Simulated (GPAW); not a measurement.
GPAW 25.7.0, DFT, PBE, plane waves, PAW datasets of gpaw-data 1.0.1: C, long cell, atoms displaced (from the phase in space group 194, mp-48) (C8), 8 atoms. Basis and mesh were picked for this test and aren't claimed converged.

```yaml
cell: 2.47, 2.47, 15.61 Å; 90, 90, 120°
distance_to_the_nearest_atom: 1.35 to 1.42 Å
task: scf
mode.name: pw
mode.ecut: 500 eV
xc: PBE
k mesh: 6×6×1
kpts.gamma: true
occupations.name: fermi-dirac
occupations.width: 0.02 eV
convergence.density (electrons an electron): 1e-05
maxiter: 150
parallel.kpt: 2
parallel.band: 1
parallel.domain: 1
parallel.sl_auto: false
parallel.augment_grids: true
eigensolver.name: dav (default)
eigensolver.niter: 2 (default)
mixer.method: separate (default)
convergence.eigenstates (eV² an electron): 4e-08 (default)
convergence.energy (eV an electron): 0.0005 (default)
k-points after symmetry: 20
bands: 24
electrons: 32
plane_waves: 2115
coarse_grid: 14*14*81
symmetry_operations: 1
```

Settings of this run: mixer.backend = pulay, mixer.beta = 0.1, mixer.nmaxold = 1, mixer.weight = 50; 2 ranks.

| iteration | energy (eV) | log10 change of eigenstates | log10 change of density |
|---|---|---|---|
| 2 | -76.219211 | -0.97 | -0.81 |
| 3 | -75.375033 | -2.04 | -0.84 |
| 4 | -74.755583 | -2.42 | -0.90 |
| 5 | -74.312214 | -2.58 | -0.96 |
| 6 | -73.996702 | -2.71 | -1.02 |
| 7 | -73.772908 | -2.86 | -1.08 |
| 8 | -73.614687 | -3.00 | -1.14 |
| 9 | -73.503205 | -3.14 | -1.19 |
| 10 | -73.424974 | -3.28 | -1.25 |
| 11 | -73.370326 | -3.42 | -1.31 |
| 12 | -73.332356 | -3.56 | -1.36 |
| 13 | -73.306141 | -3.69 | -1.42 |
| 14 | -73.288181 | -3.83 | -1.47 |
| 15 | -73.275995 | -3.96 | -1.53 |
| … | … | … | … |
| 47 | -73.256341 | -7.73 | -3.04 |
| 48 | -73.256348 | -7.84 | -3.09 |
| 49 | -73.256355 | -7.95 | -3.13 |
| 50 | -73.256360 | -8.05 | -3.18 |
| 51 | -73.256364 | -8.15 | -3.22 |
| 52 | -73.256368 | -8.25 | -3.27 |
| 53 | -73.256370 | -8.36 | -3.31 |
| 54 | -73.256373 | -8.46 | -3.36 |
| … | … | … | … |
| 84 | -73.256384 | -11.20 | -4.70 |
| 85 | -73.256384 | -11.29 | -4.75 |
| 86 | -73.256384 | -11.38 | -4.79 |
| 87 | -73.256384 | -11.46 | -4.84 |
| 88 | -73.256384 | -11.55 | -4.88 |
| 89 | -73.256384 | -11.64 | -4.93 |
| 90 | -73.256384 | -11.73 | -4.97 |
| 91 | -73.256384 | -11.81 | -5.02 |

It converged after 91 SCF iterations.

### Question
Which change of one setting makes this cycle converge in far fewer steps?

### Answer
Several could match; the one computed here: mixer.nmaxold = 10 (19 SCF iterations) or mixer.nmaxold = 5 (20 SCF iterations), all else kept. The first change moves the result by: energy under 0.001 meV/atom, forces (largest component) 0.29 meV/Å. Counts are of single runs.
